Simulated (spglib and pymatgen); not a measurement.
Space group Fd-3m, origin choice 1 (No. 227); a = b = c = 7.657 Å, α = β = γ = 90.00°

```json
[
 {"atom": "La", "site": "8b", "symmetry": "-43m", "x": "0.5000", "y": "0.5000", "z": "0.5000"},
 {"atom": "Rh", "site": "16c", "symmetry": ".-3m", "x": "0.1250", "y": "0.1250", "z": "0.1250"}
]
```

Question: Generate every atomic position in the conventional cell.

Answer: 24 atoms, in fractional coordinates:

```tsv
atom	x	y	z
La	0.0000	0.0000	0.5000
La	0.0000	0.5000	0.0000
La	0.2500	0.2500	0.7500
La	0.2500	0.7500	0.2500
La	0.5000	0.0000	0.0000
La	0.5000	0.5000	0.5000
La	0.7500	0.2500	0.2500
La	0.7500	0.7500	0.7500
Rh	0.1250	0.1250	0.1250
Rh	0.1250	0.3750	0.3750
Rh	0.1250	0.6250	0.6250
Rh	0.1250	0.8750	0.8750
Rh	0.3750	0.1250	0.3750
Rh	0.3750	0.3750	0.1250
Rh	0.3750	0.6250	0.8750
Rh	0.3750	0.8750	0.6250
Rh	0.6250	0.1250	0.6250
Rh	0.6250	0.3750	0.8750
Rh	0.6250	0.6250	0.1250
Rh	0.6250	0.8750	0.3750
Rh	0.8750	0.1250	0.8750
Rh	0.8750	0.3750	0.6250
Rh	0.8750	0.6250	0.3750
Rh	0.8750	0.8750	0.1250
```

Coordinates from mp-1702 of the Materials Project (computed, not measured). Worked out with spglib and pymatgen to 0.01 Å.
